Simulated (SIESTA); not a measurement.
SIESTA run on Li₂S (P1, 3 atoms in the cell): self-consistent single point.

Method: LDA PW92, numerical atomic orbitals TZP, PseudoDojo LDA standard norm-conserving potentials (rewritten from UPF to PSML) run with SIESTA 5.4.2.

```xyz
3
Lattice="0.0000 2.8600 2.8600 2.8600 0.0000 2.8600 2.8600 2.8600 0.0000" Properties=species:S:1:pos:R:3 pbc="T T T"
Li     1.3577     1.4539     1.3321
Li     4.2561     4.1764     4.2643
S      0.1062     0.0897     0.1237
```

Reference input (self-consistent single point, DFT, GGA PBE, numerical atomic orbitals TZP, PseudoDojo PBE standard norm-conserving potentials (rewritten from UPF to PSML)): XC.functional = GGA; XC.authors = PBE; potentials = PseudoDojo PBE standard; PAO.BasisSize = TZP; PAO.EnergyShift = 0.01 Ry; MeshCutoff = 300 Ry; kgrid.MonkhorstPack = 5 5 5; OccupationFunction = FD; ElectronicTemperature = 20 meV; PAO.Polarization.NonPerturbative = true; MaxSCFIterations = 150; SCF.Mixer.Method = Broyden. This run's input differs from it in these lines:

```diff
@@ -1,2 +1,2 @@
-# files in the folder: Li.psml S.psml (PseudoDojo PBE standard)
+# files in the folder: Li.psml S.psml (PseudoDojo LDA standard)
 SystemName  Li2S
@@ -23,4 +23,4 @@
 
-XC.functional                GGA
-XC.authors                   PBE
+XC.functional                LDA
+XC.authors                   PW92
 PAO.BasisSize                TZP
```

Output (repeated stretches shortened):

```
        iscf     Eharris(eV)        E_KS(eV)     FreeEng(eV)     dDmax    Ef(eV) dHmax(eV)
   scf:    1     -687.973217     -691.668896     -691.668896  1.044888 -5.727305  0.646346
   scf:    2     -691.689154     -691.679338     -691.679338  0.002509 -5.761017  0.510123
   scf:    3     -691.704216     -691.697027     -691.697027  0.010458 -5.909867  0.102093
   scf:    4     -691.697487     -691.697271     -691.697271  0.003142 -5.935247  0.067186
   scf:    5     -691.697443     -691.697377     -691.697377  0.004263 -5.973577  0.012980
   [... 9 lines left out ...]
   scf:   15     -691.697413     -691.697413     -691.697413  0.000007 -5.981331  0.001370
   scf:   16     -691.697413     -691.697413     -691.697413  0.000005 -5.981199  0.001191
   scf:   17     -691.697413     -691.697413     -691.697413  0.000005 -5.981089  0.001042
   scf:   18     -691.697413     -691.697413     -691.697413  0.000004 -5.980996  0.000916
SCF Convergence by DM+H criterion
max |DM_out - DM_in|         :     0.0000038428
max |H_out - H_in|      (eV) :     0.0009159976
SCF cycle converged after 18 iterations

Using DM_out to compute the final energy and forces

siesta: E_KS(eV) =             -691.6974

siesta: E_KS - E_eggbox =      -691.6974

siesta: Atomic forces (eV/Ang):
     1    0.521857    0.295618    0.602704
     2    0.075572    0.409516    0.073585
     3   -0.597515   -0.705781   -0.676348
   Tot   -0.000086   -0.000646   -0.000060
   Max    0.705781
   Res    0.496029    sqrt( Sum f_i^2 / 3N )
   Max    0.705781    constrained

Stress tensor Voigt[x,y,z,yz,xz,xy] (kbar):       16.14       12.26       17.32      -13.39       -8.11      -13.24
(Free)E + p*V (eV/cell)     -692.1424
Target enthalpy (eV/cell)     -691.6974

   [... lines left out ...]
siesta: FreeEng =      -691.697413
   [... lines left out ...]
siesta:     0.010072   -0.008266   -0.005063
siesta:    -0.008266    0.007650   -0.008357
siesta:    -0.005063   -0.008357    0.010809

siesta: Cell volume =         46.787312 Ang**3

siesta: Pressure (static):
siesta:                Solid            Molecule  Units
siesta:          -0.00010358         -0.00042002  Ry/Bohr**3
siesta:          -0.00951053         -0.03856409  eV/Ang**3
siesta:         -15.23754097        -61.78648040  kBar
```

The run converged in 18 iterations. Against the reference run the pressure goes from 1.51 to -1.52 GPa, the largest force goes from 1.206 to 1.146 eV/Å and the gap on the mesh goes from 3.625 to 3.433 eV.

The starting cell has typed, rounded lattice constants, without a prior relaxation at this level. Its atoms were displaced at random from the sites of space group no. 225. Values carry the incompleteness of an atom-centred basis. Forces in this geometry exceed 1 eV/Å.
